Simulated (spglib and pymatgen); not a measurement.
Ho(NiGe)$_{2}$: tetragonal, a = 4.0248 Å, b = 4.0248 Å, c = 9.6990 Å, α = 90.00°, β = 90.00°, γ = 90.00°.

Question: Compute d for (-1 3 -2) and (3 -1 1) and their interplanar angle.

Answer: d(-1 3 -2) = 1.231 Å, d(3 -1 1) = 1.262 Å, angle between normals 127.5°; both lie in the zone [1 -5 -8].

Question: Give the spacings of the planes (1 -2 1) and (102) and the angle between them.

Answer: d(1 -2 1) = 1.770 Å, d(102) = 3.097 Å, angle between normals 62.9°; both lie in the zone [-4 -1 2].

Question: Compute d for (-1 3 1) and (-1 3 -1) and their interplanar angle.

Answer: d(-1 3 1) = 1.262 Å, d(-1 3 -1) = 1.262 Å, angle between normals 15.0°; both lie in the zone [-3 -1 0].

Structure: Materials Project mp-4291, relaxed with DFT. By spglib and pymatgen, symprec 0.01 Å.
